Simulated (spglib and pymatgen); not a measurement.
Y2In8Co: tetragonal, a = 4.6707 Å, b = 4.6707 Å, c = 11.9537 Å, α = 90.00°, β = 90.00°, γ = 90.00°.

Problem. Give the spacings of the planes (332) and (-2 3 -1) and the angle between them.

Solution. d(332) = 1.083 Å, d(-2 3 -1) = 1.288 Å, angle between normals 80.1°; both lie in the zone [-9 -1 15].

Problem. Compute d for (320) and (-1 2 -1) and their interplanar angle.

Solution. d(320) = 1.295 Å, d(-1 2 -1) = 2.058 Å, angle between normals 83.0°; both lie in the zone [-2 3 8].

Problem. Give the spacings of the planes (2 -2 1) and (-2 1 3) and the angle between them.

Solution. d(2 -2 1) = 1.636 Å, d(-2 1 3) = 1.850 Å, angle between normals 140.2°; both lie in the zone [-7 -8 -2].

Structure: Materials Project mp-1101092, relaxed with DFT. By spglib and pymatgen, symprec 0.01 Å.
